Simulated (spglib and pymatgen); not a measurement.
```cif
data_Ni2Tc6
_chemical_formula_sum 'Ni2 Tc6'
_space_group_name_H-M_alt 'P63/mmc'
_space_group_IT_number 194
_space_group_name_Hall '-P 6c 2c'
_cell_length_a 5.32623
_cell_length_b 5.32623
_cell_length_c 4.29892
_cell_angle_alpha 90.000
_cell_angle_beta 90.000
_cell_angle_gamma 120.000
loop_
_atom_site_label
_atom_site_type_symbol
_atom_site_symmetry_multiplicity
_atom_site_Wyckoff_symbol
_atom_site_fract_x
_atom_site_fract_y
_atom_site_fract_z
_atom_site_occupancy
Ni1 Ni 2 d 0.66667 0.33333 0.25000 1
Tc1 Tc 6 h 0.16592 0.33184 0.25000 1
```

Q: What layers does a cut along (100) meet, and what is the surface unit cell?

A: Surface mesh 4.299 Å × 5.326 Å, angle 90.0°, area 22.90 Å². The stacking repeats (up to a lateral shift) every 4.613 Å. Layers (atoms within 0.1 Å grouped), per mesh:

```json
[
 {"layer": "1", "height (Å)": "0.00", "atoms": "Ni Tc", "gap to next (Å)": "0.77"},
 {"layer": "2", "height (Å)": "0.77", "atoms": "Tc2", "gap to next (Å)": "1.53"},
 {"layer": "3", "height (Å)": "2.30", "atoms": "Tc2", "gap to next (Å)": "0.77"},
 {"layer": "4", "height (Å)": "3.07", "atoms": "Tc Ni", "gap to next (Å)": "1.54"}
]
```

Structure: Materials Project mp-867357, relaxed with DFT. Analysis: spglib and pymatgen, 0.01 Å.
